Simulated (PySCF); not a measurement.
Input file for PySCF: R-M06-2X/def2-TZVPP on GeH4Se2 (SMILES [SeH][GeH2][SeH]), a point of a torsion scan.

```python
from pyscf import gto, dft

mol = gto.M(
    atom='''
    Se   -1.94838248    0.88405904   -0.25195148
    Ge   -0.29459978   -0.77696048   -0.03555398
    Se    0.08421342   -2.04767732   -1.96265103
    H    -1.03281533    1.95036937    0.05701754
    H    -0.69365629   -1.76633029    1.04123951
    H     0.98803130   -0.10072804    0.42969866
    H     0.28200444   -0.89321009   -2.80072666
    ''',
    basis='def2-tzvpp',
    charge=0, spin=0, verbose=4, max_memory=1800)
mf = dft.RKS(mol, xc='m062x').density_fit(auxbasis='def2-universal-jkfit')
mf.grids.level = 4
mf.conv_tol = 1e-9
mf.max_cycle = 150
mf.kernel()
mf.dip_moment()
```

Program output:

```
PySCF version 2.14.0

[INPUT] verbose = 4
[INPUT] num. atoms = 7
[INPUT] num. electrons = 104
[INPUT] charge = 0
[INPUT] spin (= nelec alpha-beta = 2S) = 0
[INPUT] symmetry False subgroup None
[INPUT] Mole.unit = angstrom
[INPUT] Symbol           X                Y                Z      unit          X                Y                Z       unit  Magmom
[INPUT]  1 Se    -1.948382480000   0.884059040000  -0.251951480000 AA   -3.681909273101   1.670629463546  -0.476119293879 Bohr   0.0
[INPUT]  2 Ge    -0.294599780000  -0.776960480000  -0.035553980000 AA   -0.556712900557  -1.468242516811  -0.067187284838 Bohr   0.0
[INPUT]  3 Se     0.084213420000  -2.047677320000  -1.962651030000 AA    0.159140299813  -3.869549326283  -3.708872924796 Bohr   0.0
[INPUT]  4 H     -1.032815330000   1.950369370000   0.057017540000 AA   -1.951738110952   3.685663951041   0.107747534896 Bohr   0.0
[INPUT]  5 H     -0.693656290000  -1.766330290000   1.041239510000 AA   -1.310820412682  -3.337880493624   1.967657503976 Bohr   0.0
[INPUT]  6 H      0.988031300000  -0.100728040000   0.429698660000 AA    1.867108559498  -0.190348408664   0.812012783493 Bohr   0.0
[INPUT]  7 H      0.282004440000  -0.893210090000  -2.800726660000 AA    0.532911157511  -1.687922441798  -5.292606337168 Bohr   0.0

nuclear repulsion = 736.812887416256
number of shells = 72
number of NR pGTOs = 370
number of NR cGTOs = 200
basis = def2-tzvpp
ecp = {}


******** <class 'pyscf.df.df_jk.DFRKS'> ********
method = DFRKS
initial guess = minao
damping factor = 0
level_shift factor = 0
DIIS = <class 'pyscf.scf.diis.CDIIS'>
diis_start_cycle = 1
diis_space = 8
diis_damp = 0
SCF conv_tol = 1e-09
SCF conv_tol_grad = None
SCF max_cycles = 150
direct_scf = False
XC library pyscf.dft.libxc version 7.1.2
    S. Lehtola, C. Steigemann, M. J. T. Oliveira, and M. A. L. Marques,  SoftwareX 7, 1–5 (2018)
XC functionals = m062x
    Y. Zhao and D. G. Truhlar,  Theor. Chem. Acc. 120, 215 (2008)
    Y. Zhao and D. G. Truhlar,  Theor. Chem. Acc. 120, 215 (2008)
radial grids:
    Treutler-Ahlrichs [JCP 102, 346 (1995); DOI:10.1063/1.469408] (M4) radial grids

becke partition: Becke, JCP 88, 2547 (1988); DOI:10.1063/1.454033
pruning grids: <function nwchem_prune>
grids dens level: 4
symmetrized grids: False
atomic radii adjust function: <function treutler_atomic_radii_adjust>
small_rho_cutoff = 0
Set gradient conv threshold to 3.16228e-05
Initial guess from minao.
tot grids = 153392
******** <class 'pyscf.df.df.DF'> ********
auxbasis = def2-universal-jkfit
init E= -6880.33400286154
  HOMO = -0.280620372304027  LUMO = -0.042081765097266  gap/eV = 6.49097
cycle= 1 E= -6882.56533351298  delta_E= -2.23  |g|= 0.52  |ddm|= 2.28
  HOMO = -0.293990887025703  LUMO = -0.022640549282575  gap/eV = 7.38382
cycle= 2 E= -6882.5755872113  delta_E= -0.0103  |g|= 0.511  |ddm|= 0.614
  HOMO = -0.296377035940402  LUMO = -0.00218580763027898  gap/eV = 8.00535
cycle= 3 E= -6882.60700820749  delta_E= -0.0314  |g|= 0.0501  |ddm|= 0.289
  HOMO = -0.297829051246857  LUMO = -0.00211004373558676  gap/eV = 8.04692
cycle= 4 E= -6882.60728554301  delta_E= -0.000277  |g|= 0.0137  |ddm|= 0.0345
  HOMO = -0.298167199949198  LUMO = -0.00119224902447446  gap/eV = 8.08110
cycle= 5 E= -6882.60732014221  delta_E= -3.46e-05  |g|= 0.00305  |ddm|= 0.0136
  HOMO = -0.297936152961087  LUMO = -0.00121410224370067  gap/eV = 8.07422
cycle= 6 E= -6882.60732290218  delta_E= -2.76e-06  |g|= 0.000871  |ddm|= 0.00397
  HOMO = -0.297954616854049  LUMO = -0.00118863599487273  gap/eV = 8.07541
cycle= 7 E= -6882.60732317149  delta_E= -2.69e-07  |g|= 0.00019  |ddm|= 0.00107
  HOMO = -0.297977699716591  LUMO = -0.00120938471916698  gap/eV = 8.07548
cycle= 8 E= -6882.6073231828  delta_E= -1.13e-08  |g|= 4.73e-05  |ddm|= 0.000229
  HOMO = -0.297971459066991  LUMO = -0.00120301144957846  gap/eV = 8.07548
cycle= 9 E= -6882.60732318352  delta_E= -7.16e-10  |g|= 8.59e-06  |ddm|= 6.99e-05
  HOMO = -0.297973312978955  LUMO = -0.00120395417172148  gap/eV = 8.07551
Extra cycle  E= -6882.60732318355  delta_E= -3.73e-11  |g|= 5.96e-06  |ddm|= 1.76e-05
converged SCF energy = -6882.60732318355
Dipole moment(X, Y, Z, Debye):  0.84318,  0.71969,  0.44765
```

Self-consistency was reached.

Cost: around 40 core-seconds (rough).
